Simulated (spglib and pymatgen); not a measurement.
Space group P-62m (No. 189); a = 7.4316 Å, b = 7.4316 Å, c = 4.0560 Å, α = 90.00°, β = 90.00°, γ = 120.00°

```csv
atom,site,symmetry,x,y,z
Pr,3f,m2m,0.0000,0.5865,0.0000
Ni,2d,-6..,0.3333,0.6667,0.5000
Ni,1a,-62m,0.0000,0.0000,0.0000
Sn,3g,m2m,0.7523,0.7523,0.5000
```

**Question.** Do the factor-group analysis of the Γ-point phonons.

**Answer.** Point group -6m2, 9 atoms in the primitive cell, 27 modes. Γ = 2A1' + 2A2' + 7E' + A1'' + 4A2'' + 2E''. Acoustic: E' + A2''. IR active: 6E' + 3A2''. Raman active: 2A1' + 6E' + 2E''. Silent: 2A2' + A1''. (Labels as in phonopy's character tables, standard setting.)

Structure: Materials Project mp-22376, relaxed with DFT. Worked out with spglib and pymatgen to 0.01 Å.
